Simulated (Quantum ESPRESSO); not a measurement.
Tl$_{2}$InGaF$_{6}$, space group Fm-3m (No. 225):

```
GaInTl2F6
1.0
    0.00000     4.53559     4.53559
    4.53559     0.00000     4.53559
    4.53559     4.53559     0.00000
Tl In Ga F
2 1 1 6
Direct
  0.25000   0.25000   0.25000
  0.75000   0.75000   0.75000
  0.00000   0.00000   0.00000
  0.50000   0.50000   0.50000
  0.28655   0.71345   0.71345
  0.71345   0.28655   0.28655
  0.71345   0.28655   0.71345
  0.28655   0.71345   0.28655
  0.71345   0.71345   0.28655
  0.28655   0.28655   0.71345
```
The geometry is a computed Materials Project entry, not a measured one. It is Tl2InGaF6 in Fm-3m; whether this form has been observed was not checked. Stability against distortions was not tested.

```json
[
 {"site": "Tl", "Wyckoff letter": "c", "site symmetry": "-43m"},
 {"site": "In", "Wyckoff letter": "a", "site symmetry": "m-3m"},
 {"site": "Ga", "Wyckoff letter": "b", "site symmetry": "m-3m"},
 {"site": "F", "Wyckoff letter": "e", "site symmetry": "4mm"}
]
```

Cores are frozen. Against all-electron runs on small test molecules, this scheme's |Vzz| missed by −6 to +4 % (−29 % in KF) on F.

Task: Where does symmetry force the field gradient to vanish or to be axial, and what does the PAW reconstruction of the field gradient on a scalar-relativistic PBE ground state (a modified build of Quantum ESPRESSO, JTH datasets) give?

Result: 
```json
[
 {"site": "Tl", "by symmetry": "vanishes (cubic site)", "Vzz (a.u.)": "0", "η_Q": "–"},
 {"site": "In", "by symmetry": "vanishes (cubic site)", "Vzz (a.u.)": "0", "η_Q": "–"},
 {"site": "Ga", "by symmetry": "vanishes (cubic site)", "Vzz (a.u.)": "0", "η_Q": "–"},
 {"site": "F", "by symmetry": "axial, η = 0 (an axis of order 3 or more)", "Vzz (a.u.)": "0.932", "η_Q": "0.00"}
]
```
